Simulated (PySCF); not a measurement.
Gas-phase reaction: 4 GaH + 3 C2H6 + 2 C3H7 (n-propyl) = 4 Ga(CH3)3

Energies from PySCF, thermal terms from the rigid-rotor harmonic-oscillator model, ideal gas at 1 bar. † marks an energy on the PBE0/def2-TZVP geometry and frequencies; other levels use their own. Open shells (unrestricted): C3H7 (n-propyl) (multiplicity 2); the rest are closed-shell singlets. Ga: all electrons, no relativistic terms. No R ln 2 is added for the mirror-image form of C3H7 (n-propyl). Methyl groups turn as free rotors in Ga(CH3)3. GaH: computed as isolated molecules; such fragments, hydroxides, amides, oligomers or adducts are transient or little studied in the gas. The harmonic model lacks anharmonicity and excited electronic states, which grow with temperature; levels with a mode under 35 cm⁻¹ are left out. Internal rotation in C2H6, C3H7 (n-propyl) is treated as a harmonic vibration of one conformer, which makes the entropy rough.

```json
[
 {"level": "HF/def2-TZVP†", "ΔE electronic, kJ": "-574", "ΔH°(298 K), kJ": "-562", "ΔS°(298 K), J/K": "-634", "ΔG°(1800 K), kJ": "532"},
 {"level": "M06-2X/def2-TZVP†", "ΔE electronic, kJ": "-910", "ΔH°(298 K), kJ": "-899", "ΔS°(298 K), J/K": "-634", "ΔG°(1800 K), kJ": "195"},
 {"level": "PBE/def2-TZVP†", "ΔE electronic, kJ": "-843", "ΔH°(298 K), kJ": "-831", "ΔS°(298 K), J/K": "-634", "ΔG°(1800 K), kJ": "263"},
 {"level": "PBE0/def2-SVP†", "ΔE electronic, kJ": "-834", "ΔH°(298 K), kJ": "-822", "ΔS°(298 K), J/K": "-634", "ΔG°(1800 K), kJ": "272"},
 {"level": "PBE0/def2-TZVP", "ΔE electronic, kJ": "-860", "ΔH°(298 K), kJ": "-849", "ΔS°(298 K), J/K": "-634", "ΔG°(1800 K), kJ": "245"},
 {"level": "ωB97M-V/def2-TZVP†", "ΔE electronic, kJ": "-871", "ΔH°(298 K), kJ": "-860", "ΔS°(298 K), J/K": "-634", "ΔG°(1800 K), kJ": "234"},
 {"level": "ωB97X-V/def2-TZVP†", "ΔE electronic, kJ": "-907", "ΔH°(298 K), kJ": "-896", "ΔS°(298 K), J/K": "-634", "ΔG°(1800 K), kJ": "198"}
]
```
ΔH° is lowest at M06-2X/def2-TZVP† and highest at HF/def2-TZVP†. No reference value is set beside these.
